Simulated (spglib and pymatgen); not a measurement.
Consider the following.

```yaml
crystal:
  lattice:
    - [4.22470, 0.00000, 0.00000]
    - [0.00000, 5.27822, 0.00000]
    - [0.00000, 0.00000, 4.49737]
  atoms:
    - { symbol: Ni, position: [0.50000, 0.74815, 0.83105] }
    - { symbol: Ni, position: [0.50000, 0.25185, 0.83105] }
    - { symbol: Ni, position: [0.00000, 0.75185, 0.16895] }
    - { symbol: Ni, position: [0.00000, 0.24815, 0.16895] }
    - { symbol: Ni, position: [0.00000, 0.50000, 0.69570] }
    - { symbol: Ni, position: [0.50000, 0.00000, 0.30430] }
    - { symbol: Sn, position: [0.50000, 0.50000, 0.32969] }
    - { symbol: Sn, position: [0.00000, 0.00000, 0.67031] }
```

Question: Reduce this cell to its standard setting and name the space group.

Answer: Orthorhombic, point group mmm, Pearson symbol oP8; the primitive cell holds 8 atoms. Sites, in one of the equivalent choices of origin:

Space group Pmmn, origin choice 1 (No. 59); a = 4.2247 Å, b = 5.2782 Å, c = 4.4974 Å, α = 90.00°, β = 90.00°, γ = 90.00°

```
atom  site  symmetry       x       y       z
----  ----  --------  ------  ------  ------
Ni      4e       m..  0.0000  0.2482  0.1690
Ni      2b       mm2  0.5000  0.0000  0.3043
Sn      2a       mm2  0.0000  0.0000  0.6703
```

The structure is the DFT-relaxed one (GGA, GGA+U or r2SCAN) of Materials Project entry mp-1080147. (spglib and pymatgen; tolerance 0.01 Å.)
